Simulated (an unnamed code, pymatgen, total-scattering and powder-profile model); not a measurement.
# Polymorphs of K3F by powder diffraction

Simulated with pymatgen: kinematic powder X-ray diffraction, neutral independent atoms without anomalous dispersion, Lorentz-polarisation factor of an unpolarised beam without monochromator; isotropic B of 1.66 Å² (K) and 1.84 Å² (F).

Reference patterns for X-rays of λ = 0.5 Å (the strongest 22 lines at most, each phase's strongest in the range = 100):

A. K3F: Pm-3m, a = 5.696 Å, 4 atoms in the cell, 1.22 g/cm³.

```
2θ (°)   d (Å)      I       hkl
  5.03  5.6963    6.3       100
  7.12  4.0279    5.4       110
  8.72  3.2888  100.0       111
 10.07  2.8482   49.4       200
 11.26  2.5475    3.0       210
 12.34  2.3255    2.3       211
 14.26  2.0140   31.5       220
 15.13  1.8988    1.5  221, 300
 15.96  1.8013    1.0       310
 16.74  1.7175   34.8       311
 17.49  1.6444    9.8       222
```

B. K3F: P6_3/mmc, a = 11.170 Å, c = 3.677 Å, 8 atoms in the cell, 1.14 g/cm³.

```tsv
2θ (°)	d (Å)	I	hkl
2.96	9.6734	100.0	100
5.13	5.5850	16.5	110
5.93	4.8367	40.0	200
7.84	3.6562	42.4	210
8.34	3.4373	32.0	101
8.89	3.2245	7.8	300
9.80	2.9273	26.1	201
10.69	2.6829	18.2	310
11.07	2.5928	8.8	211
11.84	2.4244	44.5	301
11.87	2.4184	12.9	400
13.25	2.1674	39.4	311
15.12	1.9000	4.5	321
15.44	1.8617	15.1	330
15.63	1.8386	5.2	002
15.72	1.8281	2.3	420
15.91	1.8063	2.1	102
16.55	1.7374	2.9	510
16.73	1.7187	3.4	202
16.79	1.7122	1.9	501
17.51	1.6426	6.6	212
17.57	1.6370	4.8	421
```

All phases are invented structures, not known compounds.

Simulated profile: kinematic lines, pseudo-Voigt shape with a Gaussian part from the instrument and a Lorentzian part 0.9λ/(D cos θ) + 4ε tan θ from the sample; no absorption or asymmetry.

The scan: Cu Kα1+Kα2 X-rays, λ = 1.5406 Å (Kα1); 10° to 55° in steps of 0.02°; instrument width H² = U tan²θ + V tan θ + W with U = 0.0293, V = -0.00259, W = 0.0117 deg²; strongest peak 10000 counts, Poisson noise, background 5 % of it at low angle. Picked peaks:

```csv
2θ (°),height
15.873,42.2
18.339,97.7
24.342,95.9
25.918,71.0
27.666,17.4
30.532,54.7
33.384,36.2
34.602,17.8
37.092,100.0
41.663,68.3
44.834,2.2
46.958,1.8
47.859,7.5
48.934,23.8
49.596,10.4
50.499,3.9
52.658,4.9
53.313,6.7
```

Each line has a Kα2 partner, which isn't picked apart here.

**Question.** Which of the listed phases is the sample?

B (K3F, P6_3/mmc): its lines 200 (d = 4.837 Å) at 18.34°, 210 (d = 3.656 Å) at 24.34°, 101 (d = 3.437 Å) at 25.92° and 311 (d = 2.167 Å) at 41.66° stand free of the others.

The sample is form B alone (crystallites of 60 nm and microstrain 0.0005).

Measured cost of this study's runs, whether or not they are used above (K3F), all on 4 threads of Intel Xeon Platinum 8581C at 2.10GHz (Emerald Rapids), shared host:

| program | run | level | atoms | k-mesh | cutoff | runs | wall time |
| --- | --- | --- | --- | --- | --- | --- | --- |
| pymatgen | X-ray powder pattern | – | – | – | – | 2 | 1.4 s each |
| unnamed code | cell relaxation | r2SCAN | 4 | 5×5×5 | 500 eV | 1 | 20 s |
| unnamed code | cell relaxation | r2SCAN | 8 | 4×4×4 | 500 eV | 1 | 2.5 min |

[Logs are printed without paths, hosts, clocks, repeated set-up lines and the standing remarks that a program may print on its own settings, such as how far it seeks lower states.]

[A formula made up here can match a known compound.]
